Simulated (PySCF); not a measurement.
Gas-phase reaction: 2 HSiNH₂ + 6 NH₂ ⇌ 2 Si(NH₂)₄ + H₂

Energies from PySCF (xtb for GFN2), thermal terms from the rigid-rotor harmonic-oscillator model, ideal gas at 1 bar. † marks an energy on the PBE0/def2-TZVP geometry and frequencies; other levels use their own. CCSD(T) freezes the core. 6-31G* has spherical d functions here. Open shells (unrestricted): NH₂ (multiplicity 2); the rest are closed-shell singlets. GFN2 has no spin-polarisation term. B3LYP is the form with VWN-RPA correlation. HSiNH₂, Si(NH₂)₄: computed as isolated molecules; such fragments, hydroxides, amides, oligomers or adducts are transient or little studied in the gas. CCSD(T) isn't extrapolated to the basis-set limit. The harmonic model lacks anharmonicity and excited electronic states, which grow with temperature; levels with a mode under 35 cm⁻¹ are left out. Internal rotation in HSiNH₂, Si(NH₂)₄ is treated as a harmonic vibration of one conformer, which makes the entropy rough.

```json
[
 {"level": "B3LYP/6-31G*", "ΔE electronic, kJ": "-1950", "ΔH°(298 K), kJ": "-1863", "ΔS°(298 K), J/K": "-860", "ΔG°(800 K), kJ": "-1186"},
 {"level": "B3LYP/def2-TZVP†", "ΔE electronic, kJ": "-2013", "ΔH°(298 K), kJ": "-1928", "ΔS°(298 K), J/K": "-856", "ΔG°(800 K), kJ": "-1254"},
 {"level": "BLYP/def2-TZVP†", "ΔE electronic, kJ": "-1951", "ΔH°(298 K), kJ": "-1866", "ΔS°(298 K), J/K": "-856", "ΔG°(800 K), kJ": "-1192"},
 {"level": "CCSD(T)/def2-SVP†", "ΔE electronic, kJ": "-1950", "ΔH°(298 K), kJ": "-1864", "ΔS°(298 K), J/K": "-856", "ΔG°(800 K), kJ": "-1190"},
 {"level": "GFN2-xTB", "ΔE electronic, kJ": "-2507", "ΔH°(298 K), kJ": "-2423", "ΔS°(298 K), J/K": "-826", "ΔG°(800 K), kJ": "-1770"},
 {"level": "PBE0/def2-SVP†", "ΔE electronic, kJ": "-2062", "ΔH°(298 K), kJ": "-1977", "ΔS°(298 K), J/K": "-856", "ΔG°(800 K), kJ": "-1303"},
 {"level": "PBE0/def2-TZVP", "ΔE electronic, kJ": "-2096", "ΔH°(298 K), kJ": "-2011", "ΔS°(298 K), J/K": "-856", "ΔG°(800 K), kJ": "-1337"},
 {"level": "r2SCAN/def2-TZVP†", "ΔE electronic, kJ": "-2095", "ΔH°(298 K), kJ": "-2010", "ΔS°(298 K), J/K": "-856", "ΔG°(800 K), kJ": "-1336"}
]
```
ΔH° is lowest at GFN2-xTB and highest at B3LYP/6-31G*. No reference value is set beside these.
